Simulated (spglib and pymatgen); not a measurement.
**Gd(GePd)₂ in I4/mmm**

Space group I4/mmm (No. 139); a = b = 4.254 Å, c = 10.160 Å, α = β = γ = 90.00°

| atom | site | symmetry | x | y | z |
|---|---|---|---|---|---|
| Gd | 2a | 4/mmm | 0.0000 | 0.0000 | 0.0000 |
| Ge | 4e | 4mm | 0.0000 | 0.0000 | 0.3801 |
| Pd | 4d | -4m2 | 0.0000 | 0.5000 | 0.2500 |

Generate every atomic position in the conventional cell.

10 atoms, in fractional coordinates:

```json
[
 {"atom": "Gd", "x": "0.0000", "y": "0.0000", "z": "0.0000"},
 {"atom": "Gd", "x": "0.5000", "y": "0.5000", "z": "0.5000"},
 {"atom": "Ge", "x": "0.0000", "y": "0.0000", "z": "0.3801"},
 {"atom": "Ge", "x": "0.0000", "y": "0.0000", "z": "0.6199"},
 {"atom": "Ge", "x": "0.5000", "y": "0.5000", "z": "0.1199"},
 {"atom": "Ge", "x": "0.5000", "y": "0.5000", "z": "0.8801"},
 {"atom": "Pd", "x": "0.0000", "y": "0.5000", "z": "0.2500"},
 {"atom": "Pd", "x": "0.0000", "y": "0.5000", "z": "0.7500"},
 {"atom": "Pd", "x": "0.5000", "y": "0.0000", "z": "0.2500"},
 {"atom": "Pd", "x": "0.5000", "y": "0.0000", "z": "0.7500"}
]
```

The structure is the DFT-relaxed one (GGA, GGA+U or r2SCAN) of Materials Project entry mp-22181. Worked out with spglib and pymatgen to 0.01 Å.
